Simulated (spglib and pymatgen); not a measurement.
**HoCu₄Ni in P-6m2**

```cif
data_Cu4HoNi
_chemical_formula_sum 'Ho1 Cu4 Ni1'
_space_group_name_H-M_alt 'P-6m2'
_space_group_IT_number 187
_space_group_name_Hall 'P -6 2'
_cell_length_a 4.90900
_cell_length_b 4.90900
_cell_length_c 4.02567
_cell_angle_alpha 90.000
_cell_angle_beta 90.000
_cell_angle_gamma 120.000
loop_
_atom_site_label
_atom_site_type_symbol
_atom_site_symmetry_multiplicity
_atom_site_Wyckoff_symbol
_atom_site_fract_x
_atom_site_fract_y
_atom_site_fract_z
_atom_site_occupancy
Ho1 Ho 1 a 0.00000 0.00000 0.00000 1
Cu1 Cu 1 e 0.66667 0.33333 0.00000 1
Cu2 Cu 3 k 0.00210 0.50105 0.50000 1
Ni1 Ni 1 c 0.33333 0.66667 0.00000 1
```

**Question.** Decompose the zone-centre vibrations into irreducible representations and say which are IR or Raman active.

**Answer.** Point group -6m2, 6 atoms in the primitive cell, 18 modes. Γ = A1' + A2' + 5E' + 4A2'' + E''. Acoustic: E' + A2''. IR active: 4E' + 3A2''. Raman active: A1' + 4E' + E''. Silent: A2'. (Labels as in phonopy's character tables, standard setting.)

Structure: Materials Project mp-1223765, relaxed with DFT. (spglib and pymatgen; tolerance 0.01 Å.)
